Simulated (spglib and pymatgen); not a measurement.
Film: Ba(AlGe)2, I4/mmm (No. 139), a = b = 4.1679 Å, c = 13.7843 Å, α = β = γ = 90.00°.

Substrate: Ge, Fd-3m, origin choice 1 (No. 227), a = b = c = 5.6749 Å, α = β = γ = 90.00°; face (111).

Question: How well do low-index faces of Ba(AlGe)2 match Ge (111)? Give a small common cell within about 3 % in length and 1 % in angle.

Answer: Several could match; the one computed here: lattice matching after Zur and McGill, cells up to 250 Å², about 3 % in length and 1 % in angle, strain as put on the film; geometry alone, chemistry at the interface ignored.

| film face | film meshes | substrate meshes | area (Å²) | side 1 (Å) | side 2 (Å) | angle (°) | strain 1 (%) | strain 2 (%) |
|---|---|---|---|---|---|---|---|---|
| (001) | 12 | 15 | 209.2 | 12.04 | 18.39 | 70.9 | +2.1 | -1.3 |
| (100) | none | – | – | – | – | – | – | – |
| (110) | 4 | 12 | 167.3 | 12.04 | 13.90 | 90.0 | +2.1 | +0.8 |
| (101) | none | – | – | – | – | – | – | – |

Ge: Coordinates from mp-32 of the Materials Project (computed, not measured).

Coordinates from mp-31059 of the Materials Project (computed, not measured). Worked out with spglib and pymatgen to 0.01 Å.
